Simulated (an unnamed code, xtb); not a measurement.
One start, two levels: Al(Me)3(OH2), start shape: trigonal monopyramidal, O at the apex.

```xyz
16

Al    -0.1208    -0.2941    -0.3069
C      1.5860    -1.3339    -0.0840
H      2.4349    -0.6590     0.0520
H      1.8442    -1.9497    -0.9531
H      1.6011    -2.0039     0.7826
C     -1.7217    -0.7338     0.8283
H     -2.5028    -1.2983     0.3073
H     -2.2102     0.1746     1.1898
H     -1.4716    -1.3126     1.7222
C     -0.2269     1.1848    -1.6644
H     -0.9326     0.9871    -2.4795
H      0.7294     1.4330    -2.1356
H     -0.5706     2.1137    -1.2026
O      0.4861     0.9924     1.0473
H      0.7700     0.7698     1.9371
H      0.3053     1.9298     0.9593
```
Charge 0, spin multiplicity 1.

With GFN2-xTB (xtb) the first stationary point (minimum) lies 4.18 kcal/mol below the start; the intended bonds are there, in a shape that is four-coordinate with largest angles of 120° and 117°; point group Cs.

### Question
What does B3LYP (VWN5)/def2-TZVP, restricted as run in the unnamed code give from the same start?

### Answer
The same connectivity: the first stationary point (minimum) lies 8.25 kcal/mol below the start; the intended bonds are there, in a shape that is four-coordinate with largest angles of 118° and 118°; point group Cs.
Distances (Å): Al1–C2 1.975, Al1–C6 1.986, Al1–C10 1.986, Al1–O14 2.082, C2–H3 1.095, C2–H4 1.096, C2–H5 1.095, C6–H7 1.096, C6–H8 1.096, C6–H9 1.097, C10–H11 1.096, C10–H12 1.097, C10–H13 1.096, O14–H15 0.966 (the first ones only); angles (°): C2–Al1–C6 117.8, C2–Al1–C10 117.8, C2–Al1–O14 102.1, C6–Al1–C10 117.9, C6–Al1–O14 96.7, C10–Al1–O14 96.7, Al1–C2–H3 112.6, Al1–C2–H4 111.1, Al1–C2–H5 112.6, H3–C2–H4 106.5, H3–C2–H5 107.2, H4–C2–H5 106.5, Al1–C6–H7 110.6, Al1–C6–H8 113.5 (the first ones only).  Bonds are judged by distance (1.2 times the sum of covalent radii, 1.32 for bridging hydrogen, 1.5 where pieces are held stiffly; atoms across a flat four-ring of two O, N, S or halogen bridges, and doubly bridged s-block atoms, are not joined).
